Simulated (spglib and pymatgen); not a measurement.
Tl2CuF4 in I4/mmm

Space group I4/mmm (No. 139); a = b = 4.167 Å, c = 13.422 Å, α = β = γ = 90.00°

```
atom  site  symmetry       x       y       z
----  ----  --------  ------  ------  ------
Tl      4e       4mm  0.0000  0.0000  0.3554
Cu      2a     4/mmm  0.0000  0.0000  0.0000
F       4e       4mm  0.0000  0.0000  0.1411
F       4c      mmm.  0.0000  0.5000  0.0000
```

Task: Describe the stacking of atomic layers parallel to (001) and the surface mesh of an ideal cut.

Result: Surface mesh 4.167 Å × 4.167 Å, angle 90.0°, area 17.37 Å². The stacking repeats (up to a lateral shift) every 6.711 Å. Layers (atoms within 0.1 Å grouped), per mesh:

| layer | height (Å) | atoms | formal charge | gap to next (Å) |
|---|---|---|---|---|
| 1 | 0.02 | Tl F | 0 | 1.92 |
| 2 | 1.94 | Cu F2 | 0 | 1.92 |
| 3 | 3.86 | F Tl | 0 | 2.88 |

With formal charges Tl +1, Cu +2, F -1: every layer is neutral, Tasker type I (non-polar).

The structure is the DFT-relaxed one (GGA, GGA+U or r2SCAN) of Materials Project entry mp-1025338. By spglib and pymatgen, symprec 0.01 Å.
